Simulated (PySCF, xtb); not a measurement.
CH6O3Si2, SMILES O=C[SiH2][SiH](O)O.

GFN2-xTB (xtb 6.7.1) at its own geometry gives an orbital gap of 2.20 eV and a dipole moment of 1.10 D.

The structure is a stationary point at B3LYP-D3(BJ)/def2-SVP. The structure was generated by enumeration, and PubChem lists no compound with its InChIKey, so it may never have been made. Other conformers were not sampled.

**Question.** What does PBE/def2-TZVP in PySCF give? (An estimate is asked for; the answer gives what the named calculation found.)

**Answer.** gap 2.84 eV (levels -5.95 and -3.11 eV), dipole 1.59 D.
